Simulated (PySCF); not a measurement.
Gas-phase reaction: B(OH)₃ + 3 B ⇌ 3 BO + BH₃

Energies from PySCF, thermal terms from the rigid-rotor harmonic-oscillator model, ideal gas at 1 bar. † marks an energy on the PBE0/def2-TZVP geometry and frequencies; other levels use their own. MP2 and CCSD(T) freeze the core. 6-31G* has spherical d functions here. Open shells (unrestricted): B (multiplicity 2, electronic degeneracy 6), BO (multiplicity 2); the rest are closed-shell singlets. Spin-orbit splitting is ignored; it lowers the true energy and changes the entropy of B. B3LYP is the form with VWN-RPA correlation. MP2 isn't extrapolated to the basis-set limit; its ΔH°(298 K) is -691.9 kJ in def2-SVP and -627.1 kJ in def2-TZVPP. CCSD(T) isn't extrapolated to the basis-set limit; its ΔH°(298 K) is -607.6 kJ in def2-SVP and -539.4 kJ in def2-TZVPP. The harmonic model lacks anharmonicity and excited electronic states, which grow with temperature; levels with a mode under 35 cm⁻¹ are left out. Internal rotation in B(OH)₃ is treated as a harmonic vibration of one conformer, which makes the entropy rough.

| level | ΔE electronic, kJ | ΔH°(298 K), kJ | ΔS°(298 K), J/K | ΔG°(1800 K), kJ |
|---|---|---|---|---|
| B3LYP/def2-TZVP† | -600 | -622 | 68 | -706 |
| CCSD(T)/def2-SVP† | -585 | -608 | 68 | -691 |
| CCSD(T)/def2-TZVPP† | -517 | -539 | 68 | -623 |
| HF/6-31G* | -530 | -553 | 70 | -641 |
| HF/def2-TZVP† | -463 | -486 | 68 | -569 |
| M06-2X/def2-TZVP† | -590 | -612 | 68 | -696 |
| MP2/def2-SVP† | -669 | -692 | 68 | -775 |
| PBE0/def2-SVP† | -608 | -630 | 68 | -714 |
| PBE0/def2-TZVP | -584 | -607 | 68 | -690 |
| r2SCAN/def2-TZVP† | -634 | -656 | 68 | -740 |
| LDA/def2-TZVP† | -632 | -655 | 68 | -738 |
ΔH° is lowest at MP2/def2-SVP† and highest at HF/def2-TZVP†. No reference value is set beside these.
